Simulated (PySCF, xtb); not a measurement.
Homolysis of single bonds, series HS-X. Isolated molecules, 0 K electronic values unless said otherwise. One relaxed conformer stands for each flexible species; it need not be the lowest. Strings in code marks are SMILES.

Quantity: homolytic bond dissociation enthalpy at 298 K (no spin–orbit term), in eV. Enthalpy corrections at 298 K come from GFN2-xTB frequencies (xtb).

Level 1: B3LYP/LANL2DZ // B3LYP-D3(BJ)/def2-TZVP (PySCF)
Level 2: M06-2X/6-31G* // B3LYP-D3(BJ)/def2-TZVP (PySCF)
Level 3: PBE/6-31G* // B3LYP-D3(BJ)/def2-TZVP (PySCF)
Level 4: HF/6-31G* // B3LYP-D3(BJ)/def2-TZVP (PySCF)

```json
[
 {"species": "S–S bond of `SS` (H–S–S–H torsion 90°), giving `[SH]` and `[SH]`", "level 1": "1.30", "level 2": "2.62", "level 3": "2.75", "level 4": "1.14"},
 {"species": "Si–S bond of `[SiH3]S`, giving `[SH]` and `[SiH3]`", "level 1": "2.75", "level 2": "[?]", "level 3": "[?]", "level 4": "2.61"},
 {"species": "Si–S bond of `C[Si](C)(C)S` (C–Si–S–H torsion 180°), giving `C[Si](C)C` and `[SH]`", "level 1": "3.09", "level 2": "[?]", "level 3": "3.89", "level 4": "2.89"}
]
```

Q: What belongs in the gaps?

A: 
- Si–S bond of `[SiH3]S`, giving `[SH]` and `[SiH3]`, level 2: 3.66
- Si–S bond of `[SiH3]S`, giving `[SH]` and `[SiH3]`, level 3: 3.64
- Si–S bond of `C[Si](C)(C)S` (C–Si–S–H torsion 180°), giving `C[Si](C)C` and `[SH]`, level 2: 3.98
